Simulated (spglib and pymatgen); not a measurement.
Space group R-3m, hexagonal axes (No. 166); a = b = 5.689 Å, c = 12.046 Å, α = β = 90.00°, γ = 120.00°

```
atom  site  symmetry       x       y       z
----  ----  --------  ------  ------  ------
Pr      6c        3m  0.0000  0.0000  0.3710
Ge      3a       -3m  0.0000  0.0000  0.0000
Rh      9d      .2/m  0.5000  0.5000  0.5000
```

**Question.** What layers does a cut along (100) meet, and what is the surface unit cell?

**Answer.** Surface mesh 5.689 Å × 12.046 Å, angle 90.0°, area 68.53 Å². The stacking repeats (up to a lateral shift) every 1.642 Å. Layers (atoms within 0.1 Å grouped), per mesh:

```csv
layer,height (Å),atoms,gap to next (Å)
1,0.00,Rh2,0.82
2,0.82,Ge Pr2 Rh,0.82
```

Coordinates from mp-1077830 of the Materials Project (computed, not measured). Analysis: spglib and pymatgen, 0.01 Å.
